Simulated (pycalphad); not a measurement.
CALPHAD calculation (pycalphad, COST 507 light-alloy database (1999)), 1 atm. These are 1990s assessments: newer ones move some temperatures and phases. Amounts are mole fractions of atoms. Diffusion is slow at the low end, where real alloys seldom reach equilibrium.

Give the equilibrium state of Al-3.361Fe-0.8367Mn (wt.%) at 227 °C.

fcc, fraction 0.874, with <0.01 Fe, <0.01 Mn wt.%; AL6MN, fraction 0.095, with 18.2 Fe, 7.4 Mn wt.%; AL13FE4, fraction 0.031, with 37.7 Fe, 1.2 Mn wt.%.

Give the equilibrium state of Al-3.361Fe-0.8367Mn (wt.%) at 727 °C.

liquid, fraction 0.992, with 3.1 Fe, 0.81 Mn wt.%; AL13FE4, fraction 0.008, with 36.0 Fe, 3.2 Mn wt.%.

Database names, with the compositions (at.%) that they take in these runs: AL13FE4: Al 76 Fe 21-23 Mn 1-3; AL6MN: Al 86 Fe 8-10 Mn 4-6.
